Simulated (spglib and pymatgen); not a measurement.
# Na₂CuAsCO₇: one structure

Space group P2₁/m (No. 11); a = 5.2911 Å, b = 6.6543 Å, c = 9.1986 Å, α = γ = 90.00°, β = 90.66°

```tsv
atom	site	symmetry	x	y	z
Na	4f	1	0.7694	0.0043	0.2344
Cu	2e	m	0.2174	0.7500	0.3505
As	2e	m	0.2965	0.2500	0.4260
C	2e	m	0.2730	0.7500	0.0737
O	2e	m	0.7170	0.2500	0.0636
O	2e	m	0.0592	0.7500	0.1417
O	2e	m	0.4722	0.7500	0.1580
O	4f	1	0.2063	0.0478	0.3208
O	2e	m	0.1617	0.2500	0.5943
O	2e	m	0.6235	0.2500	0.4480
```

Question: Which reflections appear in the electron diffraction pattern down [011]?

Answer: one of each Friedel pair, out to 0.67 1/Å (kinematic intensities, thin crystal, no double diffraction; above 0.5 % of the strongest):

| hkl | g (1/Å) | d (Å) | I (%) |
|---|---|---|---|
| 0 1 -1 | 0.185 | 5.391 | 6.9 |
| 1 1 -1 | 0.264 | 3.789 | 12 |
| 1 -1 1 | 0.266 | 3.763 | 38 |
| 0 2 -2 | 0.371 | 2.696 | 47 |
| 200 | 0.378 | 2.645 | 100 |
| 1 2 -2 | 0.415 | 2.409 | 1.8 |
| 2 1 -1 | 0.420 | 2.381 | 2.0 |
| 2 2 -2 | 0.528 | 1.895 | 11 |
| 2 -2 2 | 0.531 | 1.882 | 39 |
| 0 3 -3 | 0.556 | 1.797 | 1.9 |
| 300 | 0.567 | 1.764 | 1.1 |
| 1 3 -3 | 0.586 | 1.705 | 1.2 |
| 1 -3 3 | 0.589 | 1.698 | 21 |
| 3 1 -1 | 0.595 | 1.680 | 0.6 |
| 3 -1 1 | 0.598 | 1.673 | 13 |
| 2 -3 3 | 0.675 | 1.482 | 5.4 |

Coordinates from mp-771032 of the Materials Project (computed, not measured). Worked out with spglib and pymatgen to 0.01 Å.
